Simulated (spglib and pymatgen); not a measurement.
**LiH₃CO₃ structure problem**

```
LiH3CO3
1.0
   10.05622     0.00000     0.00000
    0.00000     6.61533     0.00000
    0.00000     0.00000     4.85877
Li H C O
4 12 4 12
Direct
  0.54850   0.38090   0.72980
  0.45150   0.61910   0.22980
  0.95150   0.88090   0.22980
  0.04850   0.11910   0.72980
  0.02260   0.52390   0.34250
  0.97740   0.47610   0.84250
  0.47740   0.02390   0.84250
  0.52260   0.97610   0.34250
  0.63030   0.89440   0.12390
  0.36970   0.10560   0.62390
  0.86970   0.39440   0.62390
  0.13030   0.60560   0.12390
  0.78520   0.33860   0.12460
  0.21480   0.66140   0.62460
  0.71480   0.83860   0.62460
  0.28520   0.16140   0.12460
  0.30250   0.61310   0.74690
  0.69750   0.38690   0.24690
  0.19750   0.11310   0.24690
  0.80250   0.88690   0.74690
  0.40960   0.57760   0.61790
  0.59040   0.42240   0.11790
  0.09040   0.07760   0.11790
  0.90960   0.92240   0.61790
  0.28800   0.59930   0.00590
  0.71200   0.40070   0.50590
  0.21200   0.09930   0.50590
  0.78800   0.90070   0.00590
  0.03310   0.60630   0.17350
  0.96690   0.39370   0.67350
  0.46690   0.10630   0.67350
  0.53310   0.89370   0.17350
```

**Question.** Find the space group, the conventional cell and the occupied Wyckoff positions.

**Answer.** Orthorhombic, point group mm2, Pearson symbol oP32; the primitive cell holds 32 atoms. Sites, in one of the equivalent choices of origin:

Space group Pna2₁ (No. 33); a = 10.056 Å, b = 6.615 Å, c = 4.859 Å, α = β = γ = 90.00°

```json
[
 {"atom": "Li", "site": "4a", "symmetry": "1", "x": "0.0485", "y": "0.1191", "z": "0.7298"},
 {"atom": "H", "site": "4a", "symmetry": "1", "x": "0.0226", "y": "0.5239", "z": "0.3425"},
 {"atom": "H", "site": "4a", "symmetry": "1", "x": "0.1303", "y": "0.6056", "z": "0.1239"},
 {"atom": "H", "site": "4a", "symmetry": "1", "x": "0.2852", "y": "0.1614", "z": "0.1246"},
 {"atom": "C", "site": "4a", "symmetry": "1", "x": "0.1975", "y": "0.1131", "z": "0.2469"},
 {"atom": "O", "site": "4a", "symmetry": "1", "x": "0.0904", "y": "0.0776", "z": "0.1179"},
 {"atom": "O", "site": "4a", "symmetry": "1", "x": "0.2120", "y": "0.0993", "z": "0.5059"},
 {"atom": "O", "site": "4a", "symmetry": "1", "x": "0.0331", "y": "0.6063", "z": "0.1735"}
]
```

The structure is the DFT-relaxed one (GGA, GGA+U or r2SCAN) of Materials Project entry mp-556503. By spglib and pymatgen, symprec 0.01 Å.
